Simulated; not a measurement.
Input file for CH6O2Si2, SMILES O=C(O)[SiH2][SiH3], PBE/def2-SVPD. Geometry: ωB97X-D3(BJ)/def2-SVP. The values are those of a single conformer.

Input for the program:
```yaml
crystal:
  periodic: [false, false, false]
  atoms:
    - {symbol: O, position_ang: [2.38005257, -0.78248395, 0.17729933]}
    - {symbol: C, position_ang: [1.37610596, -0.13999238, 0.01246524]}
    - {symbol: O, position_ang: [1.33727406, 1.20028578, 0.19682885]}
    - {symbol: Si, position_ang: [-0.33997995, -0.83332402, -0.54390087]}
    - {symbol: Si, position_ang: [-1.97884459, 0.57833736, 0.32889783]}
    - {symbol: H, position_ang: [2.23252986, 1.47910919, 0.46030442]}
    - {symbol: H, position_ang: [-0.34386009, -0.83164088, -2.03500007]}
    - {symbol: H, position_ang: [-0.43715085, -2.23260024, -0.04757596]}
    - {symbol: H, position_ang: [-1.78191184, 0.69938197, 1.80245030]}
    - {symbol: H, position_ang: [-1.85900058, 1.92247152, -0.30289620]}
    - {symbol: H, position_ang: [-3.34231194, 0.03063119, 0.06494340]}
basis:
  gaussian:
    orbitals: def2-SVPD
hamiltonian:
  xc: {name: PBE}
```

Output:

```
WARN dft: RAYON_NUM_THREADS=1 ignored (pool sized by the plan → 1); use --threads N
Functional definition: PBE
integrals: 0.10 GiB planned
1379 factors; their error is unknown
mean field: 0.63 GiB planned
mean field evaluation 1: about -20954.9595 eV, gradient 6.0e1 eV
mean field evaluation 2: about -20916.5690 eV, gradient 1.4e2 eV
mean field evaluation 4: about -20961.2822 eV, gradient 1.8e1 eV
mean field evaluation 8: about -20961.8995 eV, gradient 3.4e-1 eV
mean field evaluation 16: about -20961.8459 eV, gradient 1.1e-4 eV
mean field -20961.84591487 eV, -770.3336289219 hartree, gradient 2.6e-5 eV, S^2 0.000000; 0 other end points of the search recorded, 0 dependent functions left out
reference -20961.84596984 eV, -770.3336309420 hartree; 28, 28 occupied and 134, 134 virtual orbitals, 1379 factors
Total energy: -20961.84596984 eV, -770.3336309420 hartree
```

The calculation finished and met its thresholds.
